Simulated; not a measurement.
## SiC (zinc blende, 3C), cut as (110) film, 6 layers, bare, Si6C6: gap against strain

The numbers are results of PBE (plane waves to 420 eV, PAW), not measurements.

Model cells with vacuum, atoms relaxed in the symmetry of the start, in-plane lattice strained and held, smallest surface cell; no spin polarisation, no spin-orbit coupling. All 5 runs at hand. Cells whose bonds changed on relaxing and cells without a resolved gap are not counted.

```csv
strain ε (%),Kohn-Sham gap (eV),fit,residual
-3.0,0.559,0.556,0.003
-1.5,0.507,0.510,-0.003
0.0,0.459,0.464,-0.005
1.5,0.422,0.418,0.004
```

Least squares on these 4 rows with a + b·ε gives a = 0.4638, b = -0.03060; the standard error (residuals over rows less coefficients) is 0.0054 eV.

Question: One run of the series is withheld: strain ε (%) 3.0. What does the fit predict for it, and what does the run give?

Answer: The fit gives 0.372 eV; the run gives 0.394 eV. The fit is low by 0.022 eV, about 4 times its standard error. The row lies beyond the fitted range.
